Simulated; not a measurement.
# BaSrYSbO6 (F-43m): the dielectric response by several routes

Wanted: ε∞ of BaSrYSbO6 (F-43m) from perturbation theory, a sum over states and the RPA step of G0W0, with cost.

Method: linear response on PBE, plane waves, PAW.

### Step 1. Starting point

Symmetry: F-43m, No. 216, cubic system. The conventional cell has a = 8.465 Å, b = 8.465 Å, c = 8.465 Å, α = 90.00°, β = 90.00°, γ = 90.00°. Ba has 12 O at 2.99 Å nearest. Nearest to Sr lie 12 O at 2.99 Å. Nearest to Y lie 6 O at 2.23 Å. Nearest to Sb lie 6 O at 2.01 Å. O has 1 Sb at 2.01 Å and 1 Y at 2.23 Å and 2 Sr at 2.99 Å and 2 Ba at 2.99 Å nearest. Farther neighbours and most contacts between anions are not listed.

The cell and positions are those that the Materials Project relaxed with its own functionals (PBE, PBE+U or r2SCAN), kept fixed. Spin-orbit coupling is left out unless a step names it.

### Step 2. Response to a homogeneous field

ε∞ sets how strongly the crystal screens. Perturbation theory gives it with local fields and without a sum over empty bands.

This step: dielectric response by perturbation theory, PBE, plane waves, PAW; PAW set soft_1.

input.yaml

```yaml
crystal:
  lattice:
    - [0.0, 4.23260211, 4.23260211]
    - [4.23260211, 0.0, 4.23260211]
    - [4.23260211, 4.23260211, 0.0]
  atoms:
    - { symbol: Ba, position: [0.25, 0.25, 0.25] }
    - { symbol: Sr, position: [0.75, 0.75, 0.75] }
    - { symbol: "Y", position: [0.5, 0.5, 0.5] }
    - { symbol: Sb, position: [0.0, 0.0, 0.0] }
    - { symbol: O, position: [0.76308336, 0.23691664, 0.23691664] }
    - { symbol: O, position: [0.23691664, 0.76308336, 0.76308336] }
    - { symbol: O, position: [0.76308336, 0.76308336, 0.23691664] }
    - { symbol: O, position: [0.23691664, 0.23691664, 0.76308336] }
    - { symbol: O, position: [0.23691664, 0.76308336, 0.23691664] }
    - { symbol: O, position: [0.76308336, 0.23691664, 0.76308336] }
kpoints:
  mp_grid: { grid: [4, 4, 4] }
hamiltonian:
  xc: pbe
  pseudopotentials: { kind: paw, paw: { folder: soft_1 } }
scf:
  occupations: { method: fixed }
dielectric: {}
```

Run with:

```
$ dft run input.yaml --threads 2 --pin off --max-ram 92160MiB --backend cuda --events-out ev --progress --plain --runs-dir out --devices 1 --max-vram 13GiB
```

Numbers of over 12 decimals in the logs are rounded to 6 here.

What it wrote:

```text
GPUs: using 1 of 1 available (devices: 1).
Engine: dft, x86_64-unknown-linux-gnu
Pseudopotentials: kind: paw
Pseudopotential: Ba, paw, valence charge 10, recommended cutoff 420 eV (normal), soft_1/Ba.paw
Pseudopotential: Sr, paw, valence charge 10, recommended cutoff 420 eV (normal), soft_1/Sr.paw
Pseudopotential: Y, paw, valence charge 11, recommended cutoff 420 eV (normal), soft_1/Y.paw
Pseudopotential: Sb, paw, valence charge 15, recommended cutoff 420 eV (normal), soft_1/Sb.paw
Pseudopotential: O, paw, valence charge 6, recommended cutoff 420 eV (normal), soft_1/O.paw
Functional definition: PBE
  parameter kappa = 0.804
  parameter beta = 0.066725
  exchange = pbe_x(kappa = kappa, mu = beta*pi^2/3)
  correlation = pbe_c(beta = beta)
device memory: the entry about to start is reckoned to put 2.6 GiB on a device that reports 50.2 GiB free (of which the cap on the GPU budget leaves the run 13.0 GiB)
GPU FFT provider: cuFFT
GPU libraries: cuBLAS 13.8.2, cuFFT 12.4.0, cuSOLVER 12.3.4
Crystal: 10 atoms, lattice volume = 151.653 Å³
Basis set: ecut = 420 eV, 2975 PW (Γ), exchange–correlation on 90×90×90 points (8 copies of the dense FFT grid, shifted against one another)
Bands: 51, of which v1, the nominal top of the filled ones, is band 41 counted from 1 (40 counted from 0)
Symmetry: 24 space group operations
k-points: 18 of 64 (irreducible under 4 space group operations, time reversal used)
Non-local potential: Ba, projectors of the file, l = 0: 3, l = 1: 2, l = 2: 2, l = 3: 2
Non-local potential: Sr, projectors of the file, l = 0: 3, l = 1: 2, l = 2: 2
Non-local potential: Y, projectors of the file, l = 0: 3, l = 1: 2, l = 2: 2, l = 3: 1
Non-local potential: Sb, projectors of the file, l = 0: 2, l = 1: 2, l = 2: 2, l = 3: 1
Non-local potential: O, projectors of the file, l = 0: 2, l = 1: 2, l = 2: 1
PAW form: soft (Blöchl's): semilocal exchange-correlation on the pseudo side does not see the compensation charge
PAW one-centre angular grid: Ba, 194 points (default); XC on 64 Gauss nodes
PAW one-centre angular grid: Sr, 110 points (default); XC on 64 Gauss nodes
PAW one-centre angular grid: Y, 590 points (default); XC on 64 Gauss nodes
PAW one-centre angular grid: Sb, 590 points (default); XC on 64 Gauss nodes
PAW one-centre angular grid: O, 110 points (default); XC on 64 Gauss nodes
Initial density: superposition of atomic densities (chi_scale 0.1, normalization cell, long waves kept (reshape's long-wave potential 0.01 eV rms))
Initial wavefunctions: pseudopotential atomic-orbital guess
GPU buffer pool allocated for 91125 grid points (all kernels)
GPU transforms: local potential and band sums: pruned to the plane-wave sphere, on 45×45×45
Functional: x = pbe(κ = 0.804, μ = 0.219515), c = pbe(β = 0.066725)
SCF iter   1: F=—  HF=-23246.205892 eV  |F-HF|=—  |Δ(HF+E_count)|=         —  Δρ=5.92e-2  dr2=1.09e1  ethr=3.10e-3  ⟨swp⟩=5.8  Hψ=3564  notcnv=0  defer=103
preconditioner: auto → Resta (q_TF=auto, 2.463 Å⁻¹)  ε∞=3.6  [insulator: Δε(μ)=3.391 eV  Ē_g=16.287 eV  n_scr=50 (ndim 8)  ℏωp=26.3 eV  f_vac=0.000  ε∞_Penn≈3.6]
SCF iter   2: F=—  HF=-23243.707404 eV  |F-HF|=—  |Δ(HF+E_count)|=    2.50e0  Δρ=2.85e-2  dr2=1.94e0  ethr=3.10e-3  ⟨swp⟩=3.9  Hψ=1742  notcnv=0  defer=116
SCF iter   3: F=—  HF=-23243.381866 eV  |F-HF|=—  |Δ(HF+E_count)|=   3.26e-1  Δρ=1.77e-2  dr2=3.31e-1  ethr=2.36e-3  ⟨swp⟩=3.1  Hψ=1739  notcnv=0  defer=118
SCF iter   4: F=—  HF=-23243.332585 eV  |F-HF|=—  |Δ(HF+E_count)|=   4.93e-2  Δρ=4.84e-3  dr2=3.32e-2  ethr=4.04e-4  ⟨swp⟩=3.1  Hψ=1446  notcnv=0  defer=126
SCF iter   5: F=—  HF=-23243.342783 eV  |F-HF|=—  |Δ(HF+E_count)|=   1.02e-2  Δρ=1.06e-3  dr2=2.12e-3  ethr=4.05e-5  ⟨swp⟩=3.7  Hψ=1569  notcnv=0  defer=139
SCF iter   6: F=—  HF=-23243.343812 eV  |F-HF|=—  |Δ(HF+E_count)|=   1.03e-3  Δρ=2.10e-4  dr2=8.71e-5  ethr=2.58e-6  ⟨swp⟩=3.1  Hψ=1308  notcnv=0  defer=139
SCF iter   7: F=—  HF=-23243.343890 eV  |F-HF|=—  |Δ(HF+E_count)|=   7.78e-5  Δρ=5.14e-5  dr2=6.04e-6  ethr=1.06e-7  ⟨swp⟩=2.0  Hψ=1595  notcnv=0  defer=139
SCF iter   8: F=—  HF=-23243.343934 eV  |F-HF|=—  |Δ(HF+E_count)|=   4.39e-5  Δρ=1.25e-5  dr2=4.02e-7  ethr=7.36e-9  ⟨swp⟩=2.0  Hψ=1577  notcnv=0  defer=137
SCF iter   9: F=—  HF=-23243.343934 eV  |F-HF|=—  |Δ(HF+E_count)|=   9.16e-8  Δρ=2.77e-6  dr2=1.23e-8  ethr=4.90e-10  ⟨swp⟩=2.2  Hψ=1464  notcnv=0  defer=137
SCF iter  10: F=—  HF=-23243.343934 eV  |F-HF|=—  |Δ(HF+E_count)|=   4.95e-9  Δρ=5.60e-7  dr2=4.62e-10  ethr=1.51e-11  ⟨swp⟩=2.0  Hψ=1565  notcnv=0  defer=137
SCF iter  11: F=-23243.343934 eV  HF=-23243.343934 eV  |F-HF|=7.28e-12  |Δ(HF+E_count)|=  2.00e-10  Δρ=1.20e-7  dr2=2.00e-11  ethr=1.00e-12  ⟨swp⟩=16.3  Hψ=5053  notcnv=0
SCF 1 converged in 11 iterations: F = -23243.343934 eV  dr2 = 2.00e-11
  greatest PAW one-centre occupation: 0.998 electrons in one spin orbital (limit 2), on the Sb atom at site 3 (counted from 0), in its partial waves of l = 2
the response reads at least the filled bands of the reference SCF and the lowest empty band at each k-point, and that SCF's band table does not vouch for those bands. The notice of the band table in this run's record says why
device memory: the entry about to start is reckoned to put 1.1 GiB on a device that reports 42.1 GiB free (of which the cap on the GPU budget leaves the run 13.0 GiB)
NSCF: frozen V_eff on 1 k-points
device memory: the entry about to start is reckoned to put 0.1 GiB (of the 0.2 GiB reckoned in all, the device holds 0.1 GiB already) on a device that reports 42.1 GiB free (of which the cap on the GPU budget leaves the run 13.0 GiB)
device memory: the entry about to start is reckoned to put 1.7 GiB (of the 1.7 GiB reckoned in all, the device holds 0.1 GiB already) on a device that reports 42.1 GiB free (of which the cap on the GPU budget leaves the run 12.9 GiB)
DFPT response loops at Γ: preconditioner auto → none (the input reference at scf.mixing.eps_inf says where Resta's filter doesn't serve); β = 0.50; Broyden in place of MSR1
── the response to a field inside a basis, on 4×4×4 k-points: an SCF that follows is theirs, and a resumed run solves both again ──
device memory: the entry about to start is reckoned to put 0.4 GiB on a device that reports 41.6 GiB free (of which the cap on the GPU budget leaves the run 12.9 GiB)
GPU FFT provider: cuFFT
GPU libraries: cuBLAS 13.8.2, cuFFT 12.4.0, cuSOLVER 12.3.4
Bands: 42, of which v1, the nominal top of the filled ones, is band 41 counted from 1 (40 counted from 0)
k-points: 10 of 64 (irreducible under 6 space group operations, time reversal used)
Initial density: handed on by an earlier stage of this run
Initial wavefunctions: pseudopotential atomic-orbital guess (no wavefunctions were taken with the density)
GPU buffer pool allocated for 91125 grid points (all kernels)
GPU transforms: band sums: pruned to the plane-wave sphere, on 45×45×45
Eigensolver: Dense (10 Hₖ)
SCF iter   1: F=—  HF=-23242.887615 eV  |F-HF|=—  |Δ(HF+E_count)|=         —  Δρ=5.94e-4  dr2=1.88e-4  ethr=1.00e-1
preconditioner: auto → Resta (q_TF=auto, 2.463 Å⁻¹)  ε∞=4.6  [insulator: Δε(μ)=3.846 eV  Ē_g=12.835 eV  n_scr=50 (ndim 8)  ℏωp=24.5 eV  f_vac=0.001  ε∞_Penn≈4.6]
SCF iter   2: F=—  HF=-23242.887740 eV  |F-HF|=—  |Δ(HF+E_count)|=   1.25e-4  Δρ=3.26e-4  dr2=7.10e-5  ethr=2.30e-7
SCF iter   3: F=—  HF=-23242.887809 eV  |F-HF|=—  |Δ(HF+E_count)|=   6.92e-5  Δρ=9.13e-5  dr2=6.21e-6  ethr=8.66e-8
SCF iter   4: F=—  HF=-23242.887810 eV  |F-HF|=—  |Δ(HF+E_count)|=   1.02e-6  Δρ=2.61e-5  dr2=1.19e-6  ethr=7.57e-9
SCF iter   5: F=-23242.887811 eV  HF=-23242.887810 eV  |F-HF|=4.46e-8  |Δ(HF+E_count)|=   1.60e-7  Δρ=6.56e-6  dr2=8.56e-8  ethr=1.46e-9
SCF 1 converged in 5 iterations: F = -23242.887811 eV  dr2 = 8.56e-8
device memory: the entry about to start is reckoned to put 0.1 GiB on a device that reports 43.4 GiB free (of which the cap on the GPU budget leaves the run 12.9 GiB)
device memory: the entry about to start is reckoned to put 2.1 GiB on a device that reports 41.5 GiB free (of which the cap on the GPU budget leaves the run 12.7 GiB)
DFPT response loops at Γ: mixed as the last ones told, above
SCF converged after 11 iterations
Free energy (F): -23243.343934 eV
Harris-Foulkes:  -23243.343934 eV  (|F-HF|=7.28e-12)
Internal energy: -23243.343934 eV  (E = F + TS)
E sigma→0 (E₀):  -23243.343934 eV
Fermi energy:    8.825203 eV
--- Per-component energies (eV) ---
  E_band       = -300.637164
  E_kinetic    = 1888.246273
  E_local      = -5198.621413  (includes V_loc(G=0)·N_el)
  E_nonlocal   = 1059.898894
  E_hartree    = 1915.329723
  E_xc         = -1084.843054
  E_vxc        = -1134.426976  (∫ρ·V_xc dr)
  E_paw        = -16226.307711  (= ΣΔE_a)
  E_vpaw       = -746.398260  (= ΣTr[D̂ρ^β])
  E_aug_tail   = 0.004739  (compensation charges beyond the density's cutoff)
  E_ewald      = -5597.051384
  E_smearing   = -0.000000  (= −TS)
  E_closure    = 0.000000  (closes the sum)
  Σ components = -23243.343934   (vs F -23243.343934, Δ=0.00e0)
--- Band table (eV; the first three rows and the last of 18) ---
  k-point 0: bands = [... 37 lower, 8.1729, 8.8252, 8.8252, 8.8252, 12.3944, 13.6728, 13.6728, 14.1725, ... 6 higher]
  k-point 1: bands = [... 37 lower, 8.1534, 8.5543, 8.5543, 8.6849, 13.1919, 14.1248, 14.1248, 14.2793, ... 6 higher]
  k-point 2: bands = [... 37 lower, 8.1668, 8.3881, 8.3881, 8.4608, 14.0582, 14.4901, 14.4901, 14.4994, ... 6 higher]
  k-point 17: bands = [... 37 lower, 7.6462, 7.7392, 8.3670, 8.4427, 13.2605, 15.0683, 15.1449, 15.2472, ... 6 higher]
--- Dielectric response (ions clamped): 3 representative field directions + reference, inside a basis on a mesh of 64 k-points (Σ response iterations 18) ---
  ε∞ (high-frequency dielectric tensor):
        4.146519    -0.000000     0.000000
       -0.000000     4.146519     0.000000
        0.000000     0.000000     4.146519
  Born effective charges Z* (e; rows j = field, columns β = displacement):
    site 0:
         2.72540    0.00000    0.00000
        -0.00000    2.72540    0.00000
        -0.00000    0.00000    2.72540
    site 1:
         2.61232    0.00000    0.00000
        -0.00000    2.61232    0.00000
        -0.00000    0.00000    2.61232
    site 2:
         4.22309    0.00000    0.00000
        -0.00000    4.22309    0.00000
         0.00000    0.00000    4.22309
    site 3:
         4.84261    0.00000    0.00000
        -0.00000    4.84261    0.00000
         0.00000    0.00000    4.84261
    site 4:
        -3.43690    0.00000   -0.00000
         0.00000   -1.88241   -0.09877
         0.00000   -0.09877   -1.88241
    site 5:
        -3.43690    0.00000   -0.00000
         0.00000   -1.88241    0.09877
        -0.00000    0.09877   -1.88241
    site 6:
        -1.88241    0.09877    0.00000
         0.09877   -1.88241   -0.00000
         0.00000   -0.00000   -3.43690
    site 7:
        -1.88241   -0.09877   -0.00000
        -0.09877   -1.88241   -0.00000
        -0.00000   -0.00000   -3.43690
    site 8:
        -1.88241   -0.00000   -0.09877
        -0.00000   -3.43690   -0.00000
        -0.09877   -0.00000   -1.88241
    site 9:
        -1.88241   -0.00000    0.09877
        -0.00000   -3.43690   -0.00000
         0.09877   -0.00000   -1.88241
  Z* charge neutrality: 6.803e-3 e pre-enforcement
  solved inside a basis spanned on kpoints, on 4×4×4 k-points, its susceptibility summed on 8×8×8: ε∞ is read to err by 2.9e-2, Z* by 2.6e-2 e (field_mesh: kpoints solves on kpoints); Z* is corrected for what the basis lacks
```

It took 36 s on 1 × NVIDIA H100 80GB HBM3 (shared by 6 runs) with 2 threads of AMD EPYC 7R13 (Zen 3), shared host; peak memory 1.6 GiB; 50 s of CPU time.

Numbers from this step:

| Property | Result |
| --- | --- |
| stated error of ε∞ | 0.029 |

One over ε∞ averages 0.24, near the quarter of exact exchange in PBE0.

High-frequency dielectric tensor:

```
4.15 0.00 0.00
0.00 4.15 0.00
0.00 0.00 4.15
```

Born effective charge (e), principal values of the symmetric part by kind of site:

| atom | atoms with these values | low | middle | high | mean |
| --- | --- | --- | --- | --- | --- |
| Ba1 | 1 | 2.73 | 2.73 | 2.73 | 2.73 |
| Sr2 | 1 | 2.61 | 2.61 | 2.61 | 2.61 |
| Y3 | 1 | 4.22 | 4.22 | 4.22 | 4.22 |
| Sb4 | 1 | 4.84 | 4.84 | 4.84 | 4.84 |
| O5 | 6 | -3.44 | -1.98 | -1.78 | -2.40 |

In full for Y3:

```
4.22 0.00 0.00
0.00 4.22 0.00
0.00 0.00 4.22
```

### Step 3. Independent-particle spectrum

The independent-particle spectrum shows where the oscillator strength lies, before excitons and local fields.

This step: independent-particle optics on PBE, plane waves, PAW; PAW set soft_1.

Changes to input.yaml since step 2:

```diff
@@ -17,3 +17,3 @@
 kpoints:
-  mp_grid: { grid: [4, 4, 4] }
+  mp_grid: { grid: [6, 6, 6] }
 hamiltonian:
@@ -23,2 +23,4 @@
   occupations: { method: fixed }
-dielectric: {}
+  n_extra_bands: 103
+output:
+  optics: { e_range: [0, 25], de: 0.1, sigma: 0.2 }
```

What it wrote:

```text
[...]
GPUs: using 1 of 1 available (devices: 1).
[...]
GPU FFT provider: cuFFT
GPU libraries: cuBLAS 13.8.2, cuFFT 12.4.0, cuSOLVER 12.3.4
Crystal: 10 atoms, lattice volume = 151.653 Å³
Basis set: ecut = 420 eV, 2975 PW (Γ)
Bands: 144, of which v1, the nominal top of the filled ones, is band 41 counted from 1 (40 counted from 0)
Symmetry: 24 space group operations
[...]
k-points: 16 of 216 (time reversal used)
[...]
GPU buffer pool allocated for 91125 grid points (all kernels)
[...]
SCF iter   1: F=—  HF=-23246.214337 eV  |F-HF|=—  |Δ(HF+E_count)|=         —  Δρ=5.90e-2  dr2=1.08e1  ethr=3.10e-3  ⟨swp⟩=4.4  Hψ=8132  notcnv=0  defer=1559
[...]
SCF iter  11: F=-23243.344580 eV  HF=-23243.344580 eV  |F-HF|=0.00e0  |Δ(HF+E_count)|=  1.20e-10  Δρ=3.74e-8  dr2=1.68e-12  ethr=1.00e-12  ⟨swp⟩=17.3  Hψ=23277  notcnv=0
SCF 1 converged in 11 iterations: F = -23243.344580 eV  dr2 = 1.68e-12
[...]
Optics k sum: 0 of 16 k-points
Optics k sum: 1 of 16 k-points
[...]
Optics k sum: 16 of 16 k-points
[...]
SCF converged after 11 iterations
Free energy (F): -23243.344580 eV
[...]
Internal energy: -23243.344580 eV  (E = F + TS)
E sigma→0 (E₀):  -23243.344580 eV
Fermi energy:    8.825042 eV
[...]
--- Band table (eV; the first three rows and the last of 16) ---
  k-point 0: bands = [... 37 lower, 8.1728, 8.8250, 8.8250, 8.8250, 12.3943, 13.6728, 13.6728, 14.1726, ... 99 higher]
  k-point 1: bands = [... 37 lower, 8.1666, 8.6848, 8.6848, 8.7596, 12.8009, 13.9191, 13.9191, 14.1972, ... 99 higher]
  k-point 2: bands = [... 37 lower, 8.1059, 8.4462, 8.4462, 8.5937, 13.5914, 14.3068, 14.3068, 14.3963, ... 99 higher]
  k-point 15: bands = [... 37 lower, 7.7249, 7.7768, 8.1262, 8.6122, 13.1327, 15.0247, 15.2011, 15.2663, ... 99 higher]
```

Elapsed: 26 s, on 1 × NVIDIA H100 80GB HBM3 (shared by 6 runs) with 2 threads; peak memory 2 GiB; 36 s of CPU time.

Numbers from this step:

```yaml
eps_infinity_without_local_fields_xx_yy_zz: 4.268, 4.268, 4.268
electrons_in_the_f_sum_xx_yy_zz: 62.50, 62.50, 62.50
bands_in_the_explicit_sum_the_static_value_is_completed_to_all_bands: 144
```

The sum gives ε∞ = 4.27 without local fields.

Independent particles, no local fields, Gaussian width 0.2 eV. The ε₂, xx=yy=zz by photon energy; read off at these points:

photon energy (eV), ε₂, xx=yy=zz and a bar:
```
     3.50       0.00 
     4.00       0.02 
     4.50       0.55 ###
     5.00       1.59 ########
     5.50       3.16 ###############
     6.00       5.19 #########################
     6.30       6.16 ##############################
     6.50       5.66 ############################
     7.00       6.01 #############################
     7.10       6.03 #############################
     7.50       4.77 #######################
     8.00       4.70 #######################
     8.50       4.66 #######################
     9.00       3.66 ##################
     9.50       3.43 #################
    10.00       3.57 #################
    10.40       3.88 ###################
    10.50       3.86 ###################
    11.00       2.59 #############
    11.50       2.24 ###########
    12.00       1.92 #########
    12.50       1.42 #######
    13.00       1.24 ######
    13.50       0.87 ####
    14.00       1.05 #####
    14.50       1.01 #####
    15.00       0.96 #####
    15.50       1.22 ######
    16.00       1.75 ########
    16.50       2.39 ############
    16.80       2.68 #############
    17.00       2.59 #############
    17.50       2.34 ###########
    18.00       2.39 ############
    18.50       1.95 ##########
    19.00       2.42 ############
    19.50       1.46 #######
    20.00       1.07 #####
    20.50       0.91 ####
    21.00       1.14 ######
    21.50       1.67 ########
    22.00       2.00 ##########
    22.10       2.00 ##########
    22.50       1.53 #######
    23.00       1.53 #######
    23.50       1.23 ######
    24.00       1.14 ######
    24.50       0.75 ####
    25.00       0.55 ###
```

[end of part 1 of 2]

[Paths, hosts, dates, memory and timing lines, banners, echoed tables and standing remarks are left out of the program output.]

[Logs are printed without paths, hosts, clocks, repeated set-up lines and the standing remarks that a program may print on its own settings, such as how far it seeks lower states.]

[Runs of the session that timed out or met a known fault of the program may be left out.]

[Cells called generated may have been cut or substituted from an entry of the Crystallography Open Database or the Materials Project.]

[Hosts, paths, dates, database ids (printed as entryN), source tags and the programs' standing remarks are cut or masked in the printed files.]
